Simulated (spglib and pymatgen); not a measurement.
This cell was written in a non-standard basis with a shifted origin.

```xyz
30
Lattice="-0.1249 10.2692 14.5944 2.9653 -5.1346 0.0000 5.9307 0.0000 0.0000" Properties=species:S:1:pos:R:3 pbc="T T T"
Ba     5.0542     1.4493     8.2739
Ba     5.0209     4.8648    13.2009
Ba     8.0154     3.1581    10.8308
Ba     8.0487    -0.2575     5.9037
Ba     5.1167    -1.9766     0.9767
Ba     5.1126     1.4492     3.5336
Ca     5.0521     4.8710     9.5523
Ca     2.1493    -0.2637     2.2551
Ir     2.0853     3.1622     7.1618
Ir     2.0883     6.5798    11.9429
Ir     2.1508     3.1622     4.6457
Ir     2.0229     6.5798    14.4590
O      6.6783     5.7890    10.8045
O      6.6559     2.3571     5.8658
O      6.5189    -1.1797     3.5832
O      6.5935     7.3849    13.1630
O      3.5108     2.3571     5.9417
O      5.0850     3.0297    10.8410
O      2.1821     1.5776     3.5438
O      7.9846     1.5776     8.2636
O      3.4484     7.3849    13.2389
O      7.9863     4.9706    13.2009
O      0.5231     0.6544     1.0029
O      5.0834    -0.3633     5.9037
O      3.4911     5.7870    10.8804
O      6.6757    -4.4823     0.9270
O      3.7754    -1.1817     3.5073
O      6.6132     3.9549     8.2242
O      3.4260     3.9529     8.3001
O      2.1164    -2.1049     0.9664
```

Q: Find the space group, the conventional cell and the occupied Wyckoff positions.

A: Monoclinic, point group 2/m, Pearson symbol mS60; the primitive cell holds 30 atoms. Sites, in one of the equivalent choices of origin:

Space group C2/c (No. 15); a = 5.9307 Å, b = 10.2692 Å, c = 14.5949 Å, α = 90.00°, β = 90.49°, γ = 90.00°

```tsv
atom	site	symmetry	x	y	z
Ba	8f	1	0.0015	0.3332	0.0876
Ba	4e	2	0.0000	0.0006	0.7500
Ca	4a	-1	0.0000	0.0000	0.0000
Ir	8f	1	0.0037	0.6664	0.1638
O	8f	1	0.2613	0.0892	0.4090
O	8f	1	0.2760	0.0894	0.0858
O	8f	1	0.0074	0.1793	0.5883
O	4e	2	0.0000	0.5097	0.2500
O	8f	1	0.2651	0.2448	0.2474
```

Structure: Materials Project mp-17448, relaxed with DFT. By spglib and pymatgen, symprec 0.01 Å.
